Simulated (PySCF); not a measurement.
Gas-phase reaction: CH₃Si(OH)₃ + H₃SiOCH₃ → 3 H₂O + C₂H₅OH + 2 Si

Method: PySCF energies (xtb for GFN2) plus ideal-gas RRHO corrections (1 bar). S°(298 K) at PBE0/def2-TZVP differs from the NASA 1993 table for C₂H₅OH (-11 J/mol/K); whether the harmonic model or the table's entry is off was not settled. † marks an energy on the PBE0/def2-TZVP geometry and frequencies; other levels use their own. CCSD(T) freezes the core. Open shells (unrestricted): Si (multiplicity 3, electronic degeneracy 9); the rest are closed-shell singlets. GFN2 has no spin-polarisation term. Spin-orbit splitting is ignored; it lowers the true energy and changes the entropy of Si. No R ln 2 is added for the mirror-image form of CH₃Si(OH)₃, C₂H₅OH. CH₃Si(OH)₃: computed as isolated molecules; such fragments, hydroxides, amides, oligomers or adducts are transient or little studied in the gas. CCSD(T) isn't extrapolated to the basis-set limit. The harmonic model lacks anharmonicity and excited electronic states, which grow with temperature; levels with a mode under 35 cm⁻¹ are left out. Internal rotation in CH₃Si(OH)₃, H₃SiOCH₃, C₂H₅OH is treated as a harmonic vibration of one conformer, which makes the entropy rough. Warning, point group unlike the PBE0 one: CH₃Si(OH)₃ (GFN2-xTB).

```tsv
level	ΔE electronic, kJ	ΔH°(298 K), kJ	ΔS°(298 K), J/K	ΔG°(1000 K), kJ
BLYP/def2-TZVP†	1185	1195	522	682
CCSD(T)/def2-SVP†	1124	1134	522	621
GFN2-xTB	1467	1471	524	958
HF/def2-TZVP†	1094	1103	522	591
PBE/def2-TZVP†	1214	1224	522	711
PBE0/def2-QZVP†	1216	1226	522	713
PBE0/def2-SVP†	1205	1215	522	703
PBE0/def2-TZVP	1234	1244	522	732
r2SCAN/def2-TZVP†	1289	1299	522	786
ωB97X-V/def2-TZVP†	1305	1315	522	803
```
ΔH° is lowest at HF/def2-TZVP† and highest at GFN2-xTB. No reference value is set beside these.
